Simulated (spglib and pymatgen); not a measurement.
**NbTe₂: a form to analyse**

```cif
data_Nb6Te12
_chemical_formula_sum 'Nb6 Te12'
_space_group_name_H-M_alt 'C2/m'
_space_group_IT_number 12
_space_group_name_Hall '-C 2y'
_cell_length_a 15.06776
_cell_length_b 3.70055
_cell_length_c 9.60736
_cell_angle_alpha 90.000
_cell_angle_beta 111.451
_cell_angle_gamma 90.000
loop_
_atom_site_label
_atom_site_type_symbol
_atom_site_symmetry_multiplicity
_atom_site_Wyckoff_symbol
_atom_site_fract_x
_atom_site_fract_y
_atom_site_fract_z
_atom_site_occupancy
Nb1 Nb 2 a 0.00000 0.00000 0.00000 1
Nb2 Nb 4 i 0.13830 0.50000 0.28961 1
Te1 Te 4 i 0.14641 0.50000 0.01542 1
Te2 Te 4 i 0.29383 0.00000 0.38239 1
Te3 Te 4 i 0.00615 0.00000 0.30407 1
```

### Question
Compute the powder pattern for Cu Kα radiation (λ = 1.54184 Å).

### Answer
Simulated powder pattern, Cu Kα, λ = 1.54184 Å (kinematic, ideal powder, no thermal factors, no anomalous dispersion; the 30 strongest lines at most, above 1 %, up to 2θ = 90°):

```tsv
2θ (°)	d (Å)	I/Imax (%)	hkl
12.88	6.871	30	(-2 0 1)
25.93	3.436	13	(-4 0 2)
29.98	2.981	43	(003)
30.51	2.930	15	(-1 1 2)
30.60	2.921	7.2	(401)
30.82	2.901	100	(310)
34.60	2.592	5.7	(311)
37.42	2.403	5.3	(-1 1 3)
37.49	2.399	11	(-2 0 4)
38.06	2.365	28	(-3 1 3)
38.52	2.337	13	(600)
38.56	2.335	15	(-5 1 1)
39.34	2.290	4.7	(-6 0 3)
39.47	2.283	4.2	(-5 1 2)
43.45	2.083	4.6	(601)
48.48	1.878	18	(-5 1 4)
48.50	1.877	24	(313)
49.17	1.853	4.7	(-8 0 1)
49.25	1.850	17	(020)
53.33	1.718	6.0	(-8 0 4)
55.24	1.663	5.3	(-1 1 5)
56.38	1.632	5.4	(711)
58.41	1.580	4.6	(603)+(-2 0 6)
58.73	1.572	12	(023)
63.50	1.465	4.7	(-2 2 4)
64.20	1.451	5.5	(620)
73.92	1.282	5.7	(-11 1 3)
73.96	1.282	4.3	(-5 1 7)+(-10 0 6)
75.52	1.259	4.3	(-8 2 4)
80.54	1.193	6.2	(330)
```

Structure: Materials Project mp-11675, relaxed with DFT. Worked out with spglib and pymatgen to 0.01 Å.
